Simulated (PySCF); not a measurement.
Gas-phase reaction: 5 GeH2Cl2 + 2 GeHCl ⇌ 3 GeCl4 + 4 GeH3

Computed with PySCF and rigid-rotor harmonic-oscillator thermochemistry at 1 bar. † marks an energy on the PBE0/def2-TZVP geometry and frequencies; other levels use their own. MP2 freezes the core. Open shells (unrestricted): GeH3 (multiplicity 2); the rest are closed-shell singlets. Ge: all electrons, no relativistic terms. GeHCl, GeH3: computed as isolated molecules; such fragments, hydroxides, amides, oligomers or adducts are transient or little studied in the gas. MP2 isn't extrapolated to the basis-set limit; its ΔH°(298 K) is 244.9 kJ in def2-SVP and 291.2 kJ in def2-TZVPP. The harmonic model lacks anharmonicity and excited electronic states, which grow with temperature; levels with a mode under 35 cm⁻¹ are left out.

```
level               ΔE electronic, kJ  ΔH°(298 K), kJ  ΔS°(298 K), J/K  ΔG°(1000 K), kJ
------------------  -----------------  --------------  ---------------  ---------------
MP2/def2-SVP†                     258             245              -67              303
PBE0/def2-QZVP†                   340             326              -67              384
PBE0/def2-TZVP                    338             324              -67              382
ωB97M-V/def2-TZVP†                357             343              -67              401
ωB97X-V/def2-TZVP†                362             348              -67              406
```
ΔH° is lowest at MP2/def2-SVP† and highest at ωB97X-V/def2-TZVP†. No reference value is set beside these.
